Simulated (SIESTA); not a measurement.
Worked example: self-consistent single point of a (001) slab of Hf (cut from a parent of space group no. 194; 4 atoms in the cell) in SIESTA.

Computed with GGA PBE, numerical atomic orbitals DZP, PseudoDojo PBE standard norm-conserving potentials (rewritten from UPF to PSML) run with SIESTA.

The change in words: vacuum of 6 angstrom (first run: 14 Å); Slab.DipoleCorrection: default → vacuum. Reference geometry:
```
Hf
1.0
    3.20595     0.00000     0.00000
   -1.60298     2.77643     0.00000
    0.00000     0.00000    21.61289
Hf
4
Direct
  0.66667   0.33333   0.32388
  0.33333   0.66667   0.44129
  0.66667   0.33333   0.55870
  0.33333   0.66667   0.67612
```

Reference input (self-consistent single point, DFT, GGA PBE, numerical atomic orbitals DZP, PseudoDojo PBE standard norm-conserving potentials (rewritten from UPF to PSML)): XC.functional = GGA; XC.authors = PBE; potentials = PseudoDojo PBE standard; PAO.BasisSize = DZP; PAO.EnergyShift = 0.01 Ry; MeshCutoff = 400 Ry; kgrid.MonkhorstPack = 6 6 1; OccupationFunction = FD; ElectronicTemperature = 1160.45 K; MaxSCFIterations = 150; SCF.Mixer.Method = Broyden; SCF.Mixer.Weight = 0.2. This run's input differs from it in these lines:

```diff
@@ -13,3 +13,3 @@
     -3.029183735    5.246699863    0.000000000
-     0.000000000    0.000000000   40.842450421
+     0.000000000    0.000000000   25.724620637
 %endblock LatticeVectors
@@ -17,6 +17,6 @@
 %block AtomicCoordinatesAndAtomicSpecies
-     3.029186764    1.748898205   13.228093685  1
-    -0.000003029    3.497801658   18.023446631  1
-     3.029186764    1.748898205   22.818799577  1
-    -0.000003029    3.497801658   27.614356736  1
+     3.029186764    1.748898205    5.669166171  1
+    -0.000003029    3.497801658   10.464544153  1
+     3.029186764    1.748898205   15.259896411  1
+    -0.000003029    3.497801658   20.055454465  1
 %endblock AtomicCoordinatesAndAtomicSpecies
@@ -35,2 +35,3 @@
 ElectronicTemperature        1160.45 K
+Slab.DipoleCorrection        vacuum
```

Output, abridged:

```
        iscf     Eharris(eV)        E_KS(eV)     FreeEng(eV)     dDmax    Ef(eV) dHmax(eV)
   scf:    1    -6118.224832    -6129.432214    -6129.618981  1.173680 -2.636924  8.821343
   scf:    2    -5764.555405    -6023.479333    -6023.635309  0.480542 -2.789460 51.880097
   scf:    3    -6151.546137    -6133.727387    -6133.921768  0.367877 -2.858945  6.718761
   scf:    4    -6134.673676    -6134.845159    -6135.074089  0.123398 -3.299562  1.297449
   scf:    5    -6134.696135    -6134.850366    -6135.077304  0.015329 -3.285418  1.697878
   [... 12 lines left out ...]
   scf:   18    -6134.955661    -6134.955664    -6135.180795  0.000055 -3.274060  0.007708
   scf:   19    -6134.955661    -6134.955665    -6135.180796  0.000068 -3.274070  0.005203
   scf:   20    -6134.955668    -6134.955667    -6135.180796  0.000051 -3.274109  0.001615
   scf:   21    -6134.955668    -6134.955668    -6135.180796  0.000024 -3.274131  0.000687
SCF Convergence by DM+H criterion
max |DM_out - DM_in|         :     0.0000240431
max |H_out - H_in|      (eV) :     0.0006874108
SCF cycle converged after 21 iterations

Using DM_out to compute the final energy and forces

siesta: E_KS(eV) =            -6134.9557

siesta: E_KS - E_eggbox =     -6134.9557

siesta: Atomic forces (eV/Ang):
     1   -0.000009    0.000006    0.535553
     2    0.000015   -0.000009   -0.735059
     3   -0.000015    0.000009    0.735662
     4    0.000009   -0.000006   -0.536200
   Tot   -0.000000   -0.000000   -0.000044
   Max    0.735662
   Res    0.371465    sqrt( Sum f_i^2 / 3N )
   Max    0.735662    constrained

Stress tensor Voigt[x,y,z,yz,xz,xy] (kbar):       54.74       54.76       53.91        0.00       -0.00        0.02
(Free)E + p*V (eV/cell)    -6139.2999
   [... lines left out ...]
siesta: FreeEng =     -6135.180796
siesta: Cell volume =        121.169750 Ang**3
siesta:         -54.46555632        -44.70914853  kBar
   [... lines left out ...]
              0.231   0.578   0.512   0.407   0.512   0.578  -0.015  -0.021

              0.017  -0.021  -0.015

mulliken: Qtot =       48.000

Mulliken Atomic Populations:
Atom #   charge [q] valence [e]  Species
     1     0.018768   11.981232  Hf
     2    -0.018789   12.018789  Hf
     3    -0.018778   12.018778  Hf
     4     0.018799   11.981201  Hf
 Total     0.000000
```

The run converged in 21 iterations. Against the reference run the free energy goes down by 7.6 meV/atom and the largest force goes from 0.771 to 0.736 eV/Å.

The starting cell has typed, rounded lattice constants, without a prior relaxation at this level. The slab is cut from that crystal, and its faces are unrelaxed. Its lattice was rescaled by up to half a per cent. Values carry the incompleteness of an atom-centred basis.

Cost on one core of a shared machine: roughly 60 s.
